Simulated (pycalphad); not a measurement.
# Phase fractions of Zr-33.24Sn (wt.%)

CALPHAD calculation (pycalphad, COST 507 light-alloy database (1999)), 1 atm. These are 1990s assessments: newer ones move some temperatures and phases. Amounts are mole fractions of atoms. Diffusion is slow at the low end, where real alloys seldom reach equilibrium.

| T (K) | LIQUID | SN3ZR5 | BCC_A2 | SNZR4 |
|---|---|---|---|---|
| 2000 | 0.614 | 0.386 | - | - |
| 1920 | 0.524 | 0.476 | - | - |
| 1840 | - | 0.562 | 0.438 | - |
| 1760 | - | 0.587 | 0.413 | - |
| 1680 | - | 0.609 | 0.391 | - |
| 1600 | - | 0.629 | 0.371 | - |
| 1520 | - | 0.438 | - | 0.562 |
| 1440 | - | 0.438 | - | 0.562 |
| 1360 | - | 0.438 | - | 0.562 |
| 1280 | - | 0.438 | - | 0.562 |
| 1200 | - | 0.438 | - | 0.562 |
| 1120 | - | 0.438 | - | 0.562 |
| 1040 | - | 0.438 | - | 0.562 |
| 960 | - | 0.438 | - | 0.562 |
| 880 | - | 0.438 | - | 0.562 |
| 800 | - | 0.438 | - | 0.562 |
| 720 | - | 0.438 | - | 0.562 |
| 640 | - | 0.438 | - | 0.562 |
| 560 | - | 0.438 | - | 0.562 |

Database names, with the compositions (at.%) that they take in these runs: SN3ZR5: Zr 62 Sn 37; SNZR4: Zr 80 Sn 20. BCC_A2 is bcc.
